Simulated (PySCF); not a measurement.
BHN, SMILES [B]=N (connectivity only; charge and spin as stated), charge +1, multiplicity 1. Atoms are numbered in the order given.

```xyz
3

B      0.0000     0.0000     0.8173
N      0.0000     0.0000    -0.3846
H      0.0000     0.0000    -1.3948
```
Charge +1, spin multiplicity 1.

Geometry: r2SCAN-D4/def2-TZVPD. The multiplicity is an assumed one; other spin states were not compared. The isomer is the one that the SMILES or the coordinates give; other isomers of the formula were not compared.

All values below come from PySCF with PBE0/pcSseg-2.

GIAO shieldings, no solvent; atoms alike by connectivity are averaged. δ = σ(ref) − σ: ¹¹B against BF3 (σ = 88.8 ppm); ¹⁵N against NH3 (σ = 263.3 ppm); ¹H against TMS (σ = 31.54 ppm), references at their B3LYP-D3(BJ)/def2-TZVP geometries, non-relativistic.

Problem. Estimate the chemical shifts. (An estimate is asked for; the answer gives what the named calculation found.)

Solution. 
```
nucleus  atoms  count  δ (ppm)
-------  -----  -----  -------
¹¹B         B1      1    502.2
¹⁵N         N2      1   -588.2
¹H          H3      1     2.85
```
